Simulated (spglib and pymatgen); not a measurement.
ZrTi(NiH3)2 in Amm2

Space group Amm2 (No. 38); a = 4.276 Å, b = 3.442 Å, c = 10.310 Å, α = β = γ = 90.00°

| atom | site | symmetry | x | y | z |
|---|---|---|---|---|---|
| Zr | 2a | mm2 | 0.0000 | 0.0000 | 0.8581 |
| Ti | 2b | mm2 | 0.5000 | 0.5000 | 0.6413 |
| Ni | 2b | mm2 | 0.5000 | 0.5000 | 0.9343 |
| Ni | 2a | mm2 | 0.0000 | 0.0000 | 0.5729 |
| H | 4c | .m. | 0.2572 | 0.0000 | 0.3065 |
| H | 4c | .m. | 0.2738 | 0.0000 | 0.6838 |
| H | 2b | mm2 | 0.5000 | 0.5000 | 0.4399 |
| H | 2a | mm2 | 0.0000 | 0.0000 | 0.0730 |

Generate every atomic position in the conventional cell.

20 atoms, in fractional coordinates:

```tsv
atom	x	y	z
Zr	0.0000	0.0000	0.8581
Zr	0.0000	0.5000	0.3581
Ti	0.5000	0.0000	0.1413
Ti	0.5000	0.5000	0.6413
Ni	0.5000	0.0000	0.4343
Ni	0.5000	0.5000	0.9343
Ni	0.0000	0.0000	0.5729
Ni	0.0000	0.5000	0.0729
H	0.2572	0.0000	0.3065
H	0.2572	0.5000	0.8065
H	0.7428	0.0000	0.3065
H	0.7428	0.5000	0.8065
H	0.2738	0.0000	0.6838
H	0.2738	0.5000	0.1838
H	0.7262	0.0000	0.6838
H	0.7262	0.5000	0.1838
H	0.5000	0.0000	0.9399
H	0.5000	0.5000	0.4399
H	0.0000	0.0000	0.0730
H	0.0000	0.5000	0.5730
```

Coordinates from mp-1215245 of the Materials Project (computed, not measured). (spglib and pymatgen; tolerance 0.01 Å.)
